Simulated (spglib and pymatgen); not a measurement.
Space group Pa-3 (No. 205); a = b = c = 6.3620 Å, α = β = γ = 90.00°

```json
[
 {"atom": "Co", "site": "4b", "symmetry": ".-3.", "x": "0.5000", "y": "0.5000", "z": "0.5000"},
 {"atom": "Te", "site": "8c", "symmetry": ".3.", "x": "0.1296", "y": "0.1296", "z": "0.1296"}
]
```

In the conventional cell, repeated periodically, the Te atom at (0.1296, 0.1296, 0.1296) of the first cell is replaced by Sc; no atom relaxes.

Task: What space group results, and how do the sites split?

Result: Trigonal, point group 3 (order 3, from 24), Pearson symbol hR12. Geometry alone; nothing is said of energy. Sites in one of the equivalent settings:

Space group R3, hexagonal axes (No. 146); a = 8.9973 Å, b = 8.9973 Å, c = 11.0194 Å, α = 90.00°, β = 90.00°, γ = 120.00°

```tsv
atom	site	symmetry	x	y	z
Co	9b	1	0.5000	0.5000	0.5000
Co	3a	3.	0.0000	0.0000	0.5000
Te	9b	1	0.0802	0.6605	0.2901
Te	9b	1	0.0864	0.4136	0.0432
Sc	3a	3.	0.0000	0.0000	0.1296
Te	3a	3.	0.0000	0.0000	0.8704
```

Structure: Materials Project mp-1103359, relaxed with DFT. Analysis: spglib and pymatgen, 0.01 Å.
